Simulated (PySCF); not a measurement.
Gas-phase reaction: 3 CH3SiH + C3H4 (propyne) ⇌ H3SiCCH + 2 (CH3)2Si

Energies from PySCF, thermal terms from the rigid-rotor harmonic-oscillator model, ideal gas at 1 bar. † marks an energy on the PBE0/def2-TZVP geometry and frequencies. All species are closed-shell singlets. CH3SiH, (CH3)2Si: computed as isolated molecules; such fragments, hydroxides, amides, oligomers or adducts are transient or little studied in the gas.

ωB97X-V/def2-TZVP† gives ΔH°(298 K) = -291 kJ.

**Question.** What do PBE0/def2-QZVP†, ωB97M-V/def2-TZVP†, LDA/def2-TZVP† give?

**Answer.** PBE0/def2-QZVP†: -284 kJ; ωB97M-V/def2-TZVP†: -280 kJ; LDA/def2-TZVP†: -305 kJ. For scale, ΔH°(298 K) is -291 kJ at this level, -280 kJ at ωB97M-V/def2-TZVP†, and runs from -305 to -198 kJ over the 20 levels computed.
